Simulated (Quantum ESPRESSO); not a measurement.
A self-consistent single point of WS2 (P1, 6 atoms in the cell) with Quantum ESPRESSO

Computed with PBE, SSSP 1.1.2 efficiency (PBE) pseudopotentials (plane waves; Quantum ESPRESSO).

This input was run:

```fortran
&control
 calculation = 'scf'
 prefix = 'WS2'
 outdir = './tmp'
 pseudo_dir = './'
 tprnfor = .true.
 tstress = .true.
/
&system
 ibrav = 0
 nat = 6
 ntyp = 2
 ecutwfc = 40
 ecutrho = 320
 occupations = 'fixed'
 nbnd = 30
/
&electrons
 conv_thr = 1.0d-10
/
ATOMIC_SPECIES
W    183.8400  W_pbe_v1.2.uspp.F.UPF
S     32.0600  s_pbe_v1.4.uspp.F.UPF
ATOMIC_POSITIONS angstrom
W    -0.00010189    1.82822153    3.22952817
W     1.59171038    0.93437096    9.74138016
S     0.00697344    1.84162906    8.20059876
S     1.59775244    0.93084397    4.79274902
S     1.59145724    0.90777377    1.67371792
S    -0.01146160    1.83000571   11.29686596
K_POINTS automatic
6 6 2  0 0 0
CELL_PARAMETERS bohr
   6.01730372     0.00000000     0.00000000
  -3.00865186     5.21113711     0.00000000
   0.00000000     0.00000000    24.52539477
```

Output (repeated stretches shortened):

```
     G-vector sticks info
     --------------------
     sticks:   dense  smooth     PW     G-vecs:    dense   smooth      PW
     Sum         805     397    121                74287    26151    4543

     bravais-lattice index     =            0
     lattice parameter (alat)  =       6.0173  a.u.
     unit-cell volume          =     769.0427 (a.u.)^3
     number of atoms/cell      =            6
     number of atomic types    =            2
     number of electrons       =        52.00
     number of Kohn-Sham states=           30
     kinetic-energy cutoff     =      40.0000  Ry
     charge density cutoff     =     320.0000  Ry
     scf convergence threshold =      1.0E-10
     mixing beta               =       0.7000
     number of iterations used =            8  plain     mixing
     Exchange-correlation=  SLA  PW   PBX  PBC
                           (   1   4   3   4   0   0   0)

     crystal axes: (cart. coord. in units of alat)
               a(1) = (   1.000000   0.000000   0.000000 )
               a(2) = (  -0.500000   0.866025   0.000000 )
               a(3) = (   0.000000   0.000000   4.075811 )

     reciprocal axes: (cart. coord. in units 2 pi/alat)
               b(1) = (  1.000000  0.577350 -0.000000 )
               b(2) = (  0.000000  1.154701  0.000000 )
               b(3) = (  0.000000 -0.000000  0.245350 )

     ./W_pbe_v1.2.uspp.F.UPF
     Pseudo is Ultrasoft + core correction, Zval = 14.0
     Using radial grid of  923 points,  8 beta functions with:
     Q(r) pseudized with  6 coefficients,  rinner =    1.350   1.350   1.350
                                                       1.350   1.350   1.350
                                                       1.350

     ./s_pbe_v1.4.uspp.F.UPF
     Pseudo is Ultrasoft + core correction, Zval =  6.0
     Using radial grid of  907 points,  6 beta functions with:
     Q(r) pseudized with  8 coefficients,  rinner =    1.300   1.300   1.300
                                                       1.300   1.300

     atomic species   valence    mass     pseudopotential
     W                14.00   183.84000     W ( 1.00)
     S                 6.00    32.06000     S ( 1.00)

     No symmetry found

   Cartesian axes

     site n.     atom                  positions (alat units)
         1        W      tau(   1) = (  -0.0000320   0.5741505   1.0142290  )
         2        W      tau(   2) = (   0.4998745   0.2934379   3.0592673  )
         3        S      tau(   3) = (   0.0021900   0.5783611   2.5753870  )
         4        S      tau(   4) = (   0.5017720   0.2923303   1.5051564  )
         5        S      tau(   5) = (   0.4997950   0.2850851   0.5256289  )
         6        S      tau(   6) = (  -0.0035995   0.5747108   3.5477655  )

     number of k points=    40
                       cart. coord. in units 2pi/alat
        k(    1) = (   0.0000000   0.0000000   0.0000000), wk =   0.0277778
        k(    2) = (   0.0000000   0.0000000  -0.1226750), wk =   0.0277778
        k(    3) = (   0.0000000   0.1924501   0.0000000), wk =   0.0555556
   [... 37 lines left out ...]

     Dense  grid:    74287 G-vectors     FFT dimensions: (  36,  36, 144)

     Smooth grid:    26151 G-vectors     FFT dimensions: (  25,  25, 100)

     Initial potential from superposition of free atoms

     starting charge      51.7992, renormalised to      52.0000

     negative rho (up, down):  1.272E-01 0.000E+00

     Self-consistent Calculation

     iteration #  1     ecut=    40.00 Ry     beta= 0.70
     Davidson diagonalization with overlap
     ethr =  1.00E-02,  avg # of iterations =  2.0

     Threshold (ethr) on eigenvalues was too large:
     Diagonalizing with lowered threshold

     Davidson diagonalization with overlap
     ethr =  3.44E-04,  avg # of iterations =  2.0

     negative rho (up, down):  1.304E-01 0.000E+00

     total energy              =    -414.96363129 Ry
     estimated scf accuracy    <       0.20047356 Ry

     iteration #  2     ecut=    40.00 Ry     beta= 0.70
     Davidson diagonalization with overlap
     ethr =  3.86E-04,  avg # of iterations =  3.5

     negative rho (up, down):  1.328E-01 0.000E+00

     total energy              =    -414.97206874 Ry
     estimated scf accuracy    <       0.17567804 Ry

     iteration #  3     ecut=    40.00 Ry     beta= 0.70
     Davidson diagonalization with overlap
     ethr =  3.38E-04,  avg # of iterations =  3.9

     negative rho (up, down):  1.333E-01 0.000E+00

     total energy              =    -415.00969854 Ry
     estimated scf accuracy    <       0.10358865 Ry

   [... 13 blocks of this kind left out ...]

     iteration # 17     ecut=    40.00 Ry     beta= 0.70
     Davidson diagonalization with overlap
     ethr =  3.76E-13,  avg # of iterations =  3.6

     negative rho (up, down):  1.337E-01 0.000E+00

     total energy              =    -415.02608160 Ry
     estimated scf accuracy    <          1.1E-10 Ry

     iteration # 18     ecut=    40.00 Ry     beta= 0.70
     Davidson diagonalization with overlap
     ethr =  2.10E-13,  avg # of iterations =  2.4

     negative rho (up, down):  1.337E-01 0.000E+00

     End of self-consistent calculation

          k = 0.0000 0.0000 0.0000 (  3241 PWs)   bands (ev):

   -64.0195 -64.0184 -28.2662 -28.2615 -28.1166 -28.1129 -28.1085 -28.1065
    -4.8743  -4.7528  -3.2265  -3.0114   3.3108   3.9442   7.0022   7.0406
     7.0893   7.1156   7.2194   8.2010   8.3004   8.3687   8.4027   8.8129
     9.6449  10.5516  12.7828  12.8309  12.9502  12.9816

          k = 0.0000 0.0000-0.1227 (  3230 PWs)   bands (ev):

   -64.0194 -64.0184 -28.2660 -28.2614 -28.1165 -28.1128 -28.1084 -28.1064
    -4.8452  -4.7874  -3.1249  -3.1096   3.5789   3.6186   7.0026   7.0421
     7.0918   7.1161   7.8592   7.9101   8.2025   8.2993   8.3745   8.3997
    10.2416  10.2735  12.7818  12.8297  12.9464  12.9777

   [... 38 blocks of this kind left out ...]

     highest occupied, lowest unoccupied level (ev):    10.5516   11.7457

!    total energy              =    -415.02608160 Ry
     estimated scf accuracy    <          5.6E-12 Ry

     The total energy is the sum of the following terms:
     one-electron contribution =    -197.30273002 Ry
     hartree contribution      =     118.26802984 Ry
     xc contribution           =    -116.43885886 Ry
     ewald contribution        =    -219.55252256 Ry

     convergence has been achieved in  18 iterations

     negative rho (up, down):  1.337E-01 0.000E+00

     Forces acting on atoms (cartesian axes, Ry/au):

     atom    1 type  1   force =     0.00219512    0.00841930    0.00453534
     atom    2 type  1   force =    -0.00152330   -0.01511056    0.00924617
     atom    3 type  2   force =    -0.00305562    0.00538623   -0.02387040
     atom    4 type  2   force =    -0.00236119   -0.00860547    0.00773536
     atom    5 type  2   force =     0.00015271    0.00022357   -0.01191446
     atom    6 type  2   force =     0.00459229    0.00968694    0.01426799

     Total force =     0.040256     Total SCF correction =     0.000007

     negative rho (up, down):  1.337E-01 0.000E+00
          total   stress  (Ry/bohr**3)                   (kbar)     P=       16.00
   0.00007388   0.00000279   0.00001915           10.87        0.41        2.82
   0.00000279   0.00003388  -0.00001694            0.41        4.98       -2.49
   0.00001915  -0.00001694   0.00021857            2.82       -2.49       32.15

   JOB DONE.
```

The run converged in 18 iterations.

The starting cell comes from a database of computed structures (which also holds hypothetical and non-ambient phases and stackings), without a prior relaxation at this level. Its atoms were displaced at random from the sites of space group no. 194. Spin-orbit coupling is off.

Cost on one core of a shared machine: roughly 3 min.
